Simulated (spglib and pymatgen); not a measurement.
Space group Pnma (No. 62); a = 8.338 Å, b = 5.014 Å, c = 10.043 Å, α = β = γ = 90.00°

```tsv
atom	site	symmetry	x	y	z
Ba	4c	.m.	0.2478	0.2500	0.8834
Br	4c	.m.	0.0263	0.2500	0.1692
Br	4c	.m.	0.1433	0.2500	0.5713
```

Q: List the spots of the zero-order Laue zone for the beam along [001].

A: one of each Friedel pair, out to 0.83 1/Å (kinematic intensities, thin crystal, no double diffraction; above 0.5 % of the strongest):

```json
[
 {"hkl": "200", "g (1/Å)": "0.240", "d (Å)": "4.169", "I (%)": "16"},
 {"hkl": "210", "g (1/Å)": "0.312", "d (Å)": "3.206", "I (%)": "20"},
 {"hkl": "2 -1 0", "g (1/Å)": "0.312", "d (Å)": "3.206", "I (%)": "20"},
 {"hkl": "020", "g (1/Å)": "0.399", "d (Å)": "2.507", "I (%)": "100"},
 {"hkl": "220", "g (1/Å)": "0.465", "d (Å)": "2.148", "I (%)": "4.3"},
 {"hkl": "2 -2 0", "g (1/Å)": "0.465", "d (Å)": "2.148", "I (%)": "4.3"},
 {"hkl": "400", "g (1/Å)": "0.480", "d (Å)": "2.084", "I (%)": "12"},
 {"hkl": "420", "g (1/Å)": "0.624", "d (Å)": "1.603", "I (%)": "7.1"},
 {"hkl": "4 -2 0", "g (1/Å)": "0.624", "d (Å)": "1.603", "I (%)": "7.1"},
 {"hkl": "230", "g (1/Å)": "0.645", "d (Å)": "1.551", "I (%)": "5.6"},
 {"hkl": "2 -3 0", "g (1/Å)": "0.645", "d (Å)": "1.551", "I (%)": "5.6"},
 {"hkl": "040", "g (1/Å)": "0.798", "d (Å)": "1.253", "I (%)": "24"},
 {"hkl": "240", "g (1/Å)": "0.833", "d (Å)": "1.200", "I (%)": "1.2"},
 {"hkl": "2 -4 0", "g (1/Å)": "0.833", "d (Å)": "1.200", "I (%)": "1.2"}
]
```

Structure: Materials Project mp-27456, relaxed with DFT. Analysis: spglib and pymatgen, 0.01 Å.
